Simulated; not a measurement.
System: AlF, net charge 1, doublet state. 
Structure (B3LYP-D3(BJ)/def2-TZVP minimum search):
```
Al
F 1 1.6083
```
Charge +1, spin multiplicity 2.

Basis-set convergence of Hartree-Fock and CCSD correlation energies (hartree) with the program. Correlated levels leave the core frozen unless marked. UHF or UKS for open shells. No spin-orbit coupling. No relativistic terms.

```json
[
 {"basis": "def2-SVPD", "functions": "47", "E(HF)": "-340.95343", "E(corr, CCSD)": "-0.22288"},
 {"basis": "def2-TZVPPD", "functions": "88", "E(HF)": "-341.16208", "E(corr, CCSD)": "-0.28154"},
 {"basis": "def2-QZVPPD", "functions": "142", "E(HF)": "-341.17402", "E(corr, CCSD)": "-0.30496"}
]
```

Extrapolating the two largest sets (X = 3 and 4) as X^-3: E(corr) = (64·(-0.30496) - 27·(-0.28154))/37 = -0.3221 Eh, an estimate of the basis-set limit. The largest set recovers 94.7 % of it, the smallest 69.2 %.
